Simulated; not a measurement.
Related cells compared by their work function (top / bottom face where they differ).

Cell A: a slab of ZnO (wurtzite, P6₃mc) cut along (1 0 -1 0), 65 atoms, rectangular cell of 6.56 × 10.59 Å (69.4 Å²), symmetry Pm within 0.02 Å, 10.9 Å thick under 16 Å of vacuum, in-plane vectors held at the crystal's; planes from bottom to top: Zn4O4 × 6 | Zn8O8 | H; added, foreign or displaced atoms, above the top plane: H bound to 1 Zn at 1.57 Å; partly filled levels (a metallic host or states in the gap) with PBE; spin state with PBE: parallel moments, net moment 0.9 μB a cell, k-point mesh 4×2×1.
```xyz
65
Lattice="6.5588 0.0000 0.0000 0.0000 10.5865 0.0000 0.0000 0.0000 26.9825" Properties=species:S:1:pos:R:3 pbc="T T T"
Zn     1.6376     0.0061     8.7975
Zn     3.2794     2.4593     8.3316
O      1.6390     3.3027     8.9318
O      3.2794     0.6285     7.9880
Zn     0.0000     0.0386    11.7341
Zn     1.6386     2.6444    10.8935
O      0.0000     3.3107    11.7814
O      1.6357     0.6563    10.7877
Zn     4.8954     0.0188    14.5677
Zn     0.0000     2.6665    13.7083
O      4.9188     3.3147    14.6144
O      0.0000     0.6591    13.6507
Zn     3.2794    -0.0383    17.5317
Zn     4.9139     2.6406    16.6180
O      3.2794     3.3329    17.3853
O      4.9005     0.6579    16.4784
Zn     1.6395     5.2976     8.7840
Zn     3.2794     7.7528     8.3110
O      1.6393     8.5949     8.9137
O      3.2794     5.9205     7.9711
Zn     0.0000     5.3195    11.6991
Zn     1.6391     7.9410    10.8722
O      0.0000     8.6114    11.7538
O      1.6387     5.9514    10.7741
Zn     4.9204     5.2997    14.5053
Zn     0.0000     7.9779    13.6670
O      4.9204     8.6077    14.5781
O      0.0000     5.9676    13.6115
Zn     3.2794     5.1606    17.0486
Zn     4.9353     8.0037    16.5538
O      3.2794     8.6771    17.2431
O      4.9230     5.9974    16.4523
Zn     4.9212     0.0061     8.7975
Zn     0.0000     2.4589     8.3282
O      4.9198     3.3027     8.9318
O      0.0000     0.6289     7.9802
Zn     3.2794     0.0354    11.7135
Zn     4.9202     2.6444    10.8935
O      3.2794     3.3156    11.7736
O      4.9231     0.6563    10.7877
Zn     1.6634     0.0188    14.5677
Zn     3.2794     2.6802    13.6993
O      1.6400     3.3147    14.6144
O      3.2794     0.6732    13.6205
Zn     0.0000    -0.1338    17.0859
Zn     1.6449     2.6406    16.6180
O      0.0000     3.3099    17.3923
O      1.6583     0.6579    16.4784
Zn     4.9192     5.2976     8.7840
Zn     0.0000     7.7515     8.3104
O      4.9194     8.5949     8.9137
O      0.0000     5.9196     7.9694
Zn     3.2794     5.3241    11.6979
Zn     4.9197     7.9410    10.8722
O      3.2794     8.6092    11.7547
O      4.9201     5.9514    10.7741
Zn     1.6383     5.2997    14.5053
Zn     3.2794     7.9773    13.6717
O      1.6383     8.6077    14.5781
O      3.2794     5.9666    13.6134
Zn     0.0000     5.1387    17.0563
Zn     1.6235     8.0037    16.5538
O      0.0000     8.6004    17.3942
O      1.6358     5.9974    16.4523
H      3.2794     0.7126    18.9122
```

Cell B: a slab of ZnO (wurtzite, P6₃mc) cut along (1 0 -1 0), 68 atoms, rectangular cell of 6.56 × 10.59 Å (69.4 Å²), symmetry Pm within 0.02 Å, 10.9 Å thick under 16 Å of vacuum, in-plane vectors held at the crystal's; planes from bottom to top: Zn4O4 × 8 | H4; added, foreign or displaced atoms, above the top plane: two times H bound to 1 Zn at 1.59 Å; two times H bound to 1 Zn at 1.58 Å; partly filled levels (a metallic host or states in the gap) with PBE; spin state with PBE: moments up on 8 and down on 2 atoms, net moment 1.9 μB a cell, k-point mesh 4×2×1.
```xyz
68
Lattice="6.5588 0.0000 0.0000 0.0000 10.5865 0.0000 0.0000 0.0000 26.9825" Properties=species:S:1:pos:R:3 pbc="T T T"
Zn     1.6368    -0.0613     8.8165
Zn     3.2757     2.3915     8.3260
O      1.6364     3.2333     8.9263
O      3.2766     0.5577     7.9970
Zn    -0.0032    -0.0323    11.7442
Zn     1.6367     2.5766    10.8865
O     -0.0035     3.2482    11.7608
O      1.6368     0.5872    10.8012
Zn     4.9169    -0.0390    14.6036
Zn    -0.0033     2.6094    13.6761
O      4.9163     3.2626    14.5654
O     -0.0032     0.6037    13.6481
Zn     3.2759    -0.0180    17.4424
Zn     4.9240     2.6573    16.5399
O      3.2762     3.4026    17.1980
O      4.9145     0.6660    16.4687
Zn     1.6367     5.2311     8.8154
Zn     3.2764     7.6856     8.3253
O      1.6368     8.5274     8.9254
O      3.2759     5.8510     7.9959
Zn    -0.0033     5.2602    11.7435
Zn     1.6371     7.8700    10.8855
O     -0.0031     8.5424    11.7602
O      1.6367     5.8800    10.8002
Zn     4.9153     5.2531    14.6017
Zn    -0.0031     7.9019    13.6753
O      4.9166     8.5573    14.5625
O     -0.0033     5.8961    13.6475
Zn     3.2760     5.2715    17.4471
Zn     4.9205     7.9531    16.5364
O      3.2760     8.7024    17.1966
O      4.9089     5.9611    16.4658
Zn     4.9161    -0.0612     8.8162
Zn    -0.0041     2.3922     8.3272
O      4.9151     3.2334     8.9264
O     -0.0028     0.5583     7.9980
Zn     3.2761    -0.0323    11.7453
Zn     4.9152     2.5763    10.8864
O      3.2761     3.2479    11.7623
O      4.9156     0.5870    10.8012
Zn     1.6356    -0.0389    14.6037
Zn     3.2762     2.6087    13.6792
O      1.6361     3.2624    14.5654
O      3.2763     0.6031    13.6498
Zn    -0.0032    -0.0136    17.4595
Zn     1.6282     2.6579    16.5399
O     -0.0034     3.4257    17.2119
O      1.6377     0.6663    16.4687
Zn     4.9157     5.2314     8.8153
Zn    -0.0029     7.6847     8.3268
O      4.9160     8.5274     8.9254
O     -0.0030     5.8504     7.9965
Zn     3.2762     5.2595    11.7434
Zn     4.9156     7.8704    10.8854
O      3.2763     8.5423    11.7610
O      4.9155     5.8802    10.8002
Zn     1.6370     5.2529    14.6013
Zn     3.2763     7.9026    13.6776
O      1.6360     8.5574    14.5625
O      3.2761     5.8967    13.6474
Zn    -0.0035     5.2884    17.4385
Zn     1.6317     7.9526    16.5363
O     -0.0032     8.7106    17.2119
O      1.6429     5.9609    16.4655
H      3.2759     0.7769    18.8147
H      3.2750     6.0100    18.8494
H     -0.0039     0.9230    18.7349
H     -0.0035     6.2510    18.6979
```

Computed with an electronic-structure code (plane waves, PAW), the program's default PAW set, cutoff 420 eV, 500 eV for r2SCAN. The structures are at rest with PBE, within the held lattices; other levels are single points on them. Neutral cells; Fermi-Dirac smearing of at most 0.05 eV in the solids, energies taken to zero width. The lattices are those relaxed with PBE, so at other levels the solids can be strained, which adds to the spread. Larger cells are relaxed from a start prepared with the learned potential CHGNet, on a coarser mesh till forces fall under 0.03 eV/Å, which some starts already meet. The structures are the rest points that the relaxations reached, not proven lowest. Spin states are those reached from the starting moments, not proven ground states. No correction for cell size. A dispersion term ran beside these levels; it doesn't touch the electrons. Vacuum level less Fermi level; the slabs are metallic.

Q: Give the work function (top / bottom face where they differ) (eV) at the level PBE, cell by cell.

A: 
```
cell          PBE
----  -----------
A     6.06 / 5.77
B     6.35 / 5.77
```

With PBE the top face's value of B exceeds that of A by 0.29 eV.

Q: Does the picture change with the functional?

A: 
| system | r2SCAN |
|---|---|
| A | 6.19 / 5.98 |
| B | 6.36 / 5.98 |

With r2SCAN the top face's value of B exceeds that of A by 0.17 eV.

The program is a first-principles code.
